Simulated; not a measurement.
# Screening in BaNaYWO6 (F-43m)

Wanted: ε∞ of BaNaYWO6 (F-43m) from perturbation theory, a sum over states and the RPA step of G0W0, with cost.

Main program and level: unnamed code; linear response on PBE, plane waves, PAW.

Most raw output is cut from this account.

**1. Starting point**

Symmetry: F-43m, No. 216, cubic system. Conventional cell: a = 8.414 Å, b = 8.414 Å, c = 8.414 Å, α = 90.00°, β = 90.00°, γ = 90.00°. Nearest to Na lie 12 O at 2.98 Å. Nearest to Ba lie 12 O at 2.98 Å. Y has 6 O at 2.25 Å nearest. W has 6 O at 1.96 Å nearest. Nearest to O lie 1 W at 1.96 Å and 1 Y at 2.25 Å and 2 Ba at 2.98 Å and 2 Na at 2.98 Å. Farther neighbours and most contacts between anions are not listed.

The cell and positions are those that the Materials Project relaxed with its own functionals (PBE, PBE+U or r2SCAN), kept fixed. Spin-orbit coupling is left out unless a step names it.

**2. Response to a homogeneous field**

The response to a uniform field gives ε∞, a yardstick for the screening that GW builds on its mesh.

This step: dielectric response by perturbation theory, PBE, plane waves, PAW; PAW set soft_1.

The input, input.yaml:

```yaml
crystal:
  lattice:
    - [0.0, 4.20678254, 4.20678254]
    - [4.20678254, 0.0, 4.20678254]
    - [4.20678254, 4.20678254, 0.0]
  atoms:
    - { symbol: Na, position: [0.25, 0.25, 0.25] }
    - { symbol: Ba, position: [0.75, 0.75, 0.75] }
    - { symbol: "Y", position: [0.5, 0.5, 0.5] }
    - { symbol: W, position: [0.0, 0.0, 0.0] }
    - { symbol: O, position: [0.7675462, 0.2324538, 0.2324538] }
    - { symbol: O, position: [0.2324538, 0.7675462, 0.7675462] }
    - { symbol: O, position: [0.7675462, 0.7675462, 0.2324538] }
    - { symbol: O, position: [0.2324538, 0.2324538, 0.7675462] }
    - { symbol: O, position: [0.2324538, 0.7675462, 0.2324538] }
    - { symbol: O, position: [0.7675462, 0.2324538, 0.7675462] }
kpoints:
  mp_grid: { grid: [4, 4, 4] }
hamiltonian:
  xc: pbe
  pseudopotentials: { kind: paw, paw: { folder: soft_1 } }
scf:
  occupations: { method: fixed }
dielectric: {}
```

Launch:

```sh
$ dft run input.yaml --threads 2 --pin off --max-ram 92160MiB --backend cuda --events-out ev --progress --plain --runs-dir out --devices 1 --max-vram 13GiB
```

Elapsed: 35 s, on 1 × NVIDIA H100 80GB HBM3 (shared by 6 runs) with 2 threads of AMD EPYC 7R13 (Zen 3), shared host; peak memory 1.6 GiB.

This step gave:

| Item | Value |
| --- | --- |
| stated error of ε∞ | 0.02 |

One over ε∞ averages 0.22, near the quarter of exact exchange in PBE0.

High-frequency dielectric tensor:

```
4.63 0.00 0.00
0.00 4.63 0.00
0.00 0.00 4.63
```

Born effective charge (e), principal values of the symmetric part by kind of site:

```tsv
atom	atoms with these values	low	middle	high	mean
Na1	1	1.20	1.20	1.20	1.20
Ba2	1	2.72	2.72	2.72	2.72
Y3	1	5.25	5.25	5.25	5.25
W4	1	7.75	7.75	7.75	7.75
O5	6	-5.13	-1.91	-1.42	-2.82
```

In full for Ba2:

```
2.72 0.00 0.00
0.00 2.72 0.00
0.00 0.00 2.72
```

**3. Independent-particle spectrum**

The independent-particle spectrum shows where the oscillator strength lies, before excitons and local fields.

This step: independent-particle optics on PBE, plane waves, PAW; PAW set soft_1.

Edit input.yaml of step 2 so:

```diff
@@ -17,3 +17,3 @@
 kpoints:
-  mp_grid: { grid: [4, 4, 4] }
+  mp_grid: { grid: [6, 6, 6] }
 hamiltonian:
@@ -23,2 +23,4 @@
   occupations: { method: fixed }
-dielectric: {}
+  n_extra_bands: 102
+output:
+  optics: { e_range: [0, 25], de: 0.1, sigma: 0.2 }
```

It took 20 s on 1 × NVIDIA H100 80GB HBM3 (shared by 6 runs) with 2 threads; peak memory 2 GiB; 26 s of CPU time.

Numbers from this step:

| Item | Value |
| --- | --- |
| ε∞ without local fields (xx, yy, zz) | 5.131, 5.131, 5.131 |
| electrons in the f-sum (xx, yy, zz) | 57.80, 57.80, 57.80 |
| bands in the explicit sum (the static value is completed to all bands) | 142 |

The sum gives ε∞ = 5.13 without local fields.

Independent particles, no local fields, Gaussian width 0.2 eV. The ε₂, xx=yy=zz by photon energy; read off at these points:

```tsv
photon energy (eV)	ε₂, xx=yy=zz
2.00	0
2.50	0.0181
3.00	0.903
3.50	3.59
4.00	7.44
4.20	8.29
4.50	6.00
5.00	2.95
5.50	1.15
6.00	1.25
6.50	3.60
7.00	3.38
7.50	4.02
7.80	5.97
8.00	5.39
8.50	4.67
9.00	3.54
9.40	4.67
9.50	4.52
10.00	3.86
10.50	3.12
11.00	1.92
11.50	1.82
12.00	1.25
12.50	1.06
13.00	1.15
13.50	1.01
14.00	1.05
14.50	1.01
15.00	1.01
15.50	1.18
16.00	1.03
16.50	1.53
16.90	3.11
17.00	3.06
17.50	2.65
18.00	2.08
18.50	2.12
19.00	2.04
19.50	1.57
20.00	1.19
20.50	0.903
21.00	0.701
21.50	0.751
22.00	1.14
22.50	0.890
23.00	0.896
23.50	0.769
24.00	0.584
24.50	0.529
25.00	0.541
```

The loss function, xx=yy=zz has structure finer than the step of the table below, so its rows give means over 1 eV, whole bins alone (the curve runs from 0 to 25 eV). Peaks (eV: height): 5.2: 0.326, 12.2: 0.909, 20.8: 1.34, 24.0: 1.36.

Independent particles, no local fields, Gaussian width 0.2 eV. Loss function, xx=yy=zz against photon energy; means over each step:

```tsv
photon energy (eV)	loss function, xx=yy=zz
2	4.2e-5
3	0.0165
4	0.0832
5	0.261
6	0.0903
7	0.125
8	0.155
9	0.222
10	0.258
11	0.453
12	0.762
13	0.669
14	0.526
15	0.385
16	0.282
17	0.273
18	0.451
19	0.480
20	0.842
21	1.19
22	0.834
23	1.04
24	1.26
```

Independent particles, no local fields, Gaussian width 0.2 eV. Table of ε₁, xx=yy=zz by photon energy:

```tsv
photon energy (eV)	ε₁, xx=yy=zz
0	5.09
1	5.24
2	5.81
3	8.40
4	6.69
5	1.12
6	4.03
7	3.84
8	1.97
9	1.67
10	0.0125
11	-0.466
12	-0.00337
13	0.587
14	0.941
15	1.32
16	1.60
17	1.29
18	0.0231
19	0.0947
20	-0.200
21	0.216
22	0.342
23	0.348
24	0.296
25	0.559
```

**4. RPA screening from the G0W0 run**

G0W0 replaces the xc potential by the self-energy, built once from these orbitals. Only a window of levels is corrected, while the sums run over the empty bands that the input names. This step takes PAW set soft_1 files.

This step: G0W0 on PBE, plane waves, PAW; PAW set soft_1.

Edit input.yaml of step 3 so:

```diff
@@ -17,3 +17,3 @@
 kpoints:
-  mp_grid: { grid: [6, 6, 6] }
+  mp_grid: { grid: [4, 4, 4] }
 hamiltonian:
@@ -23,4 +23,7 @@
   occupations: { method: fixed }
-  n_extra_bands: 102
-output:
-  optics: { e_range: [0, 25], de: 0.1, sigma: 0.2 }
+gw:
+  n_empty_bands: 816
+  ecut_chi: 180.0
+  qp_bands: [v3, c3]
+  qp_kpoints: band_edges
+  screening: { model: contour_deformation }
```

Wall time 69 s (1 × NVIDIA H100 80GB HBM3 (shared by 6 runs) with 2 threads); peak memory 2.6 GiB.

This step gave:

```
bands summed                                 : 856
RPA ε∞ on this mesh (eigenvalues)            : 4.426, 4.426, 4.426
plane waves in the screening matrix          : 869
G0W0 gap on the mesh                         : 3.730 eV
k of the valence top                         : 0, 0, 0
k of the conduction bottom                   : 0, -0.5, -0.5
starting gap on the mesh                     : 2.427 eV
least direct G0W0 gap on the computed points : 3.759 eV
```

The gap on the mesh goes from 2.43 eV to 3.73 eV, a correction of +1.30 eV. Between the two edge states, bare exchange in place of the xc potential would open the gap by 10.17 eV, and correlation takes back 8.87 eV.

Mean over the mesh in bins of 0.25 1/Å. The static inverse dielectric function, diagonal by length of q+G:

```tsv
length of q+G (Å⁻¹)	static inverse dielectric function, diagonal
0.34	0.257
0.59	0.302
0.79	0.349
1.04	0.413
1.28	0.477
1.51	0.538
1.76	0.600
1.99	0.649
2.23	0.695
2.49	0.740
2.75	0.777
3.01	0.808
3.26	0.833
3.51	0.855
3.76	0.873
4.01	0.888
4.26	0.902
4.51	0.915
4.76	0.926
5.00	0.935
5.25	0.944
5.51	0.952
5.75	0.959
6.01	0.966
6.25	0.971
6.51	0.976
6.75	0.980
```

**5. The values together**

Times are wall times on 1 × NVIDIA H100 80GB HBM3 (shared by 6 runs) with 2 threads of AMD EPYC 7R13 (Zen 3), shared host, good to a factor of about two.

```tsv
method	mesh	ε∞, low	middle	high	mean	time
perturbation theory (local fields and xc kernel)	4×4×4 (response on 64 points)	4.63	4.63	4.63	4.63	35 s
sum over states (no local fields)	6×6×6	5.13	5.13	5.13	5.13	20 s
RPA with local fields, on the GW mesh	4×4×4	4.43	4.43	4.43	4.43	69 s
```

**6. What came out**

```yaml
perturbation_theory_local_fields_and_xc_kernel: 4.63, 4.63, 4.63
sum_over_states_no_local_fields: 5.13, 5.13, 5.13
rpa_with_local_fields_on_the_gw_mesh: 4.43, 4.43, 4.43
```

What this shows: Mean Born effective charge: Na1 1.20, Ba2 2.72, Y3 5.25, W4 7.75, O5 -2.82 e. The most distinct maxima of the ε₂, xx=yy=zz lie at 4.2, 7.8, 9.4 and 16.9 eV, the highest at 4.2 eV. The most distinct maxima of the loss function, xx=yy=zz lie at 5.2, 12.2, 20.8 and 24.0 eV, the highest at 24 eV. The sum without local fields gives 5.13 in the mean against 4.63 by perturbation theory; local fields lower ε∞ and the xc kernel gives part of it back, though the sum also carries the error of its own mesh. The RPA values on the 4×4×4 mesh average 0.96 times those of perturbation theory (means 4.43 and 4.63). Without the xc kernel RPA should lie a little lower, as the mean does. PBE usually puts the gap too low, which tends to raise ε∞. Ions are clamped, so the lattice part of the static constant is not in these numbers.

[Paths, hosts, dates, memory and timing lines, banners, echoed tables and standing remarks are left out of the program output.]

[Logs are printed without paths, hosts, clocks, repeated set-up lines and the standing remarks that a program may print on its own settings, such as how far it seeks lower states.]

[Runs of the session that timed out or met a known fault of the program may be left out.]

[Cells called generated may have been cut or substituted from an entry of the Crystallography Open Database or the Materials Project.]

[Hosts, paths, dates, database ids (printed as entryN), source tags and the programs' standing remarks are cut or masked in the printed files.]
